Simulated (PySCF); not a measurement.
## H$_{4}$AlN$_{2}$, SMILES `[NH2][Al][NH2]` (H–N–Al–N torsion 180°, N–Al–N–H torsion 180°) (charge 0, multiplicity 2)

Calculation: TPSSh-D3(BJ)/def2-TZVP // B3LYP-D3(BJ)/def2-TZVP in PySCF 2.14.0.

The highest occupied spin orbital is -4.97 eV, the dipole moment is 0.87 D and the total energy is -354.4453 Ha. The cost comes out as around 4 core-minutes (rough).

```xyz
7

N      1.5341    -0.0212     0.0758
Al    -0.0091    -0.6965     0.6580
N     -1.5348    -0.0308     0.0210
H      2.4408    -0.3331     0.3847
H      1.6321     0.7141    -0.6092
H     -2.4498    -0.3547     0.2904
H     -1.6133     0.7222    -0.6472
```
Charge 0, spin multiplicity 2.
